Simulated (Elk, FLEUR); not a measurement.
A FLEUR input for a self-consistent single point of Ba2Hg (P1, 3 atoms in the cell) (DFT, PBEsol, all-electron FLAPW (FLEUR), scalar-relativistic valence):

Input of the input generator:

```
Ba2Hg crystal
&input film=f /
-3.9950511028 3.9950511028 14.5139470139
3.9950511028 -3.9950511028 14.5139470139
3.9950511028 3.9950511028 -14.5139470139
1.0
1.0 1.0 1.0

3
56 0.3661980000 0.3723550000 -0.0007310000
56 0.6273220000 0.6333820000 -0.0002330000
80 0.0064800000 -0.0057380000 0.0009640000

&comp jspins=1 /
&exco xctyp='PBEs' /
&kpt div1=4 div2=4 div3=6 gamma=t /
&end /
```

```xml
<?xml version="1.0" encoding="UTF-8" standalone="no"?>
<fleurInput fleurInputVersion="0.39">
   <comment>
      Ba2Hg crystal                                                                                       
   </comment>
   <calculationSetup>
      <cutoffs Kmax="3.8" Gmax="11.4" GmaxXC="11.4" numbands="0"/>
      <scfLoop itmax="60" minDistance="0.00001" maxIterBroyd="25" imix="Anderson" alpha="0.05" precondParam="0.0" spinf="2.0"/>
      <coreElectrons ctail="T" frcor="F" kcrel="0" coretail_lmax="0"/>
      <xcFunctional name="PBEs" relativisticCorrections="F"/>
      <magnetism jspins="1"/>
      <soc l_soc="F" theta="0.0" phi="0.0" spav="F"/>
      <expertModes spex="0" secvar="F"/>
      <geometryOptimization l_f="T" forcealpha="1.0" forcemix="BFGS" epsdisp="0.00001" epsforce="0.00001"/>
      <ldaU l_linMix="F" mixParam="0.05" spinf="1.0"/>
   </calculationSetup>
   <cell>
      <bzIntegration valenceElectrons="38.0" mode="hist" fermiSmearingEnergy="0.00367493">
         <kPointListSelection listName="default-1"/>
         <!-- k-points included here -->
         <xi:include xmlns:xi="http://www.w3.org/2001/XInclude" href="kpts.xml"> </xi:include>
      </bzIntegration>
      <!-- symmetry operations included here -->
      <xi:include xmlns:xi="http://www.w3.org/2001/XInclude" href="sym.xml"> </xi:include>
      <bulkLattice scale="1.0">
         <bravaisMatrix>
            <row-1>   -3.9950511028000002     3.9950511028000002    14.5139470138999993</row-1>
            <row-2>    3.9950511028000002    -3.9950511028000002    14.5139470138999993</row-2>
            <row-3>    3.9950511028000002     3.9950511028000002   -14.5139470138999993</row-3>
         </bravaisMatrix>
      </bulkLattice>
   </cell>
   <atomSpecies>
      <species name="Barium (Ba)" element="Ba" atomicNumber="56">
         <mtSphere radius="2.68" gridPoints="925" logIncrement="0.014"/>
         <atomicCutoffs lmax="10" lnonsphr="8"/>
         <electronConfig flipSpins="F">
            <coreConfig>(1s1/2) (2s1/2) (2p1/2) (2p3/2) (3s1/2) (3p1/2) (3p3/2) (4s1/2) (3d3/2) (3d5/2) (4p1/2) (4p3/2) (4d3/2) (4d5/2)</coreConfig>
            <valenceConfig>(5s1/2) (5p1/2) (5p3/2) (6s1/2)</valenceConfig>
         </electronConfig>
         <energyParameters s="6" p="6" d="5" f="4"/>
         <lo type="SCLO" l="0" n="5" eDeriv="0"/>
         <lo type="SCLO" l="1" n="5" eDeriv="0"/>
      </species>
      <species name="Mercury (Hg)" element="Hg" atomicNumber="80">
         <mtSphere radius="2.68" gridPoints="925" logIncrement="0.015"/>
         <atomicCutoffs lmax="10" lnonsphr="8"/>
         <electronConfig flipSpins="F">
            <coreConfig>(1s1/2) (2s1/2) (2p1/2) (2p3/2) (3s1/2) (3p1/2) (3p3/2) (4s1/2) (3d3/2) (3d5/2) (4p1/2) (4p3/2) (5s1/2) (4d3/2) (4d5/2) (4f5/2) (4f7/2)</coreConfig>
            <valenceConfig>(5p1/2) (5p3/2) (6s1/2) (5d3/2) (5d5/2)</valenceConfig>
         </electronConfig>
         <energyParameters s="6" p="6" d="5" f="5"/>
         <lo type="SCLO" l="1" n="5" eDeriv="0"/>
         <lo type="HELO" l="2" n="6" eDeriv="0"/>
      </species>
   </atomSpecies>
   <atomGroups>
      <atomGroup species="Barium (Ba)">
         <relPos label="                   1">.3661980000 .3723550000 -.0007310000</relPos>
         <force calculate="T" relaxXYZ="TTT"/>
      </atomGroup>
      <atomGroup species="Barium (Ba)">
         <relPos label="                   2">-.3726780000 -.3666180000 -.0002330000</relPos>
         <force calculate="T" relaxXYZ="TTT"/>
      </atomGroup>
      <atomGroup species="Mercury (Hg)">
         <relPos label="                   3">.0064800000 -.0057380000 .0009640000</relPos>
         <force calculate="T" relaxXYZ="TTT"/>
      </atomGroup>
   </atomGroups>
   <output dos="F" band="F" slice="F">
      <checks vchk="F" cdinf="F"/>
      <bandDOS minEnergy="-.5*Htr" maxEnergy="0.5*Htr" sigma="0.015" storeEVData="T"/>
      <vacuumDOS vacdos="F" integ="F" star="F" nstars="0" locx1="0.0" locy1="0.0" locx2="0.0" locy2="0.0" nstm="0" tworkf="0.0"/>
      <unfoldingBand unfoldBand="F" supercellX="1" supercellY="1" supercellZ="1"/>
      <plotting iplot="0" polar="F">
         <plot TwoD="T" vec1="  1.0  0.0  0.0" vec2="  0.0  1.0  0.0" vec3="  0.0  0.0  1.0" zero="  0.0  0.0  0.0" file="plot"/>
      </plotting>
      <chargeDensitySlicing numkpt="0" minEigenval="0.0" maxEigenval="0.0" nnne="0" pallst="F"/>
      <specialOutput eonly="F"/>
      <magneticCircularDichroism mcd="F" energyLo="-10.0" energyUp="0.0"/>
   </output>
  <!-- We include the file relax.xml here to enable relaxations (see documentation) -->
  <xi:include xmlns:xi="http://www.w3.org/2001/XInclude" href="relax.xml"> <xi:fallback/> </xi:include>
</fleurInput>
```

Q: Translate this input to Elk.

A: One input that does it (others would too):

```
tasks
  0

xctype
  22

tforce
  .true.

rgkmax
  8.0

gmaxvr
  18.0

lmaxapw
  10

lmaxo
  8

nxlo
  2

lorbcnd
  .true.

lradstp
  2

nrmtscf
  2.0

lmaxi
  4

stype
  3

swidth
  0.00367493

avec
   -3.9950511028    3.9950511028   14.5139470139
    3.9950511028   -3.9950511028   14.5139470139
    3.9950511028    3.9950511028  -14.5139470139

sppath
  'species/'

atoms
  2   : nspecies
  'Ba.in'   : spfname
  2   : natoms; atposl, bfcmt below
  0.3661980000  0.3723550000  -0.0007310000    0.0 0.0 0.0
  0.6273220000  0.6333820000  -0.0002330000    0.0 0.0 0.0
  'Hg.in'   : spfname
  1   : natoms; atposl, bfcmt below
  0.0064800000  -0.0057380000  0.0009640000    0.0 0.0 0.0

ngridk
  4 4 6
```

Basis settings and potentials, where a program has them, do not carry over. This input uses DFT, PBEsol, all-electron FP-LAPW, Elk's shipped species files, APW+lo basis with extra local orbitals.

The starting cell comes from a database of computed structures (which also holds hypothetical and non-ambient phases and stackings), without a prior relaxation at this level. Its atoms were displaced at random from the sites of space group no. 139.
